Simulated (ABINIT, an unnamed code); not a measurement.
Planning a run of ABINIT 10.8.3 on CsPbCl3 (Pm-3m). The input:

```
acell 3*1.0 Angstrom
rprim 
  5.605000000000 0.000000000000 0.000000000000
  0.000000000000 5.605000000000 0.000000000000
  0.000000000000 0.000000000000 5.605000000000
ntypat 3
znucl 55 82 17
natom 5
typat 1 2 3 3 3
xred 
  0.000000000000 0.000000000000 0.000000000000
  0.500000000000 0.500000000000 0.500000000000
  0.500000000000 0.500000000000 0.000000000000
  0.000000000000 0.500000000000 0.500000000000
  0.500000000000 0.000000000000 0.500000000000
pp_dirpath "pseudos"
pseudos "Cs.upf, Pb.upf, Cl.upf"
ecut 25
iscf -2
irdden 1
kptopt 0
nkpt 50
kpt 
  0.00000000 0.00000000 0.00000000
  0.00000000 0.06250000 0.00000000
  0.00000000 0.12500000 0.00000000
  0.00000000 0.18750000 0.00000000
  0.00000000 0.25000000 0.00000000
  0.00000000 0.31250000 0.00000000
  0.00000000 0.37500000 0.00000000
  0.00000000 0.43750000 0.00000000
  0.00000000 0.50000000 0.00000000
  0.06250000 0.50000000 0.00000000
  0.12500000 0.50000000 0.00000000
  0.18750000 0.50000000 0.00000000
  0.25000000 0.50000000 0.00000000
  0.31250000 0.50000000 0.00000000
  0.37500000 0.50000000 0.00000000
  0.43750000 0.50000000 0.00000000
  0.50000000 0.50000000 0.00000000
  0.43750000 0.43750000 0.00000000
  0.37500000 0.37500000 0.00000000
  0.31250000 0.31250000 0.00000000
  0.25000000 0.25000000 0.00000000
  0.18750000 0.18750000 0.00000000
  0.12500000 0.12500000 0.00000000
  0.06250000 0.06250000 0.00000000
  0.00000000 0.00000000 0.00000000
  0.06250000 0.06250000 0.06250000
  0.12500000 0.12500000 0.12500000
  0.18750000 0.18750000 0.18750000
  0.25000000 0.25000000 0.25000000
  0.31250000 0.31250000 0.31250000
  0.37500000 0.37500000 0.37500000
  0.43750000 0.43750000 0.43750000
  0.50000000 0.50000000 0.50000000
  0.43750000 0.50000000 0.43750000
  0.37500000 0.50000000 0.37500000
  0.31250000 0.50000000 0.31250000
  0.25000000 0.50000000 0.25000000
  0.18750000 0.50000000 0.18750000
  0.12500000 0.50000000 0.12500000
  0.06250000 0.50000000 0.06250000
  0.00000000 0.50000000 0.00000000
  0.50000000 0.50000000 0.50000000
  0.50000000 0.50000000 0.43750000
  0.50000000 0.50000000 0.37500000
  0.50000000 0.50000000 0.31250000
  0.50000000 0.50000000 0.25000000
  0.50000000 0.50000000 0.18750000
  0.50000000 0.50000000 0.12500000
  0.50000000 0.50000000 0.06250000
  0.50000000 0.50000000 0.00000000
istwfk *1
nband 29
nbdbuf 2
tolwfr 1e-08
nstep 40
prtwf 0
prtvol 0
indata_prefix "in"
outdata_prefix "out"
tmpdata_prefix "tmp"
```

```sh
OMP_NUM_THREADS=1 mpirun -n 4 abinit run.abi > log
```

**Question.** Estimate wall time and host memory on 4 MPI ranks of Arm Neoverse V1, shared host.

It took 77 s; on shared hardware allow 39 s to 2.6 min. Peak host memory was 0.43 GiB.

[Paths, hosts, dates, memory and timing lines, banners, echoed tables and standing remarks are left out of the program output.]

[Logs are printed without paths, hosts, clocks, repeated set-up lines and the standing remarks that a program may print on its own settings, such as how far it seeks lower states.]

[Runs of the session that timed out or met a known fault of the program may be left out.]

[Hosts, paths, dates, database ids (printed as entryN), source tags and the programs' standing remarks are cut or masked in the printed files.]

[G0W0 gaps are taken among the corrected bands and points alone; a level outside them can change the order at an edge.]

[Where the unnamed code stands beside ABINIT at settings called matched, ABINIT's density can come from a denser mesh and the files from another edition; pairs whose starting gaps differed by over 0.03 eV were left out, so agreement reads better than it is.]
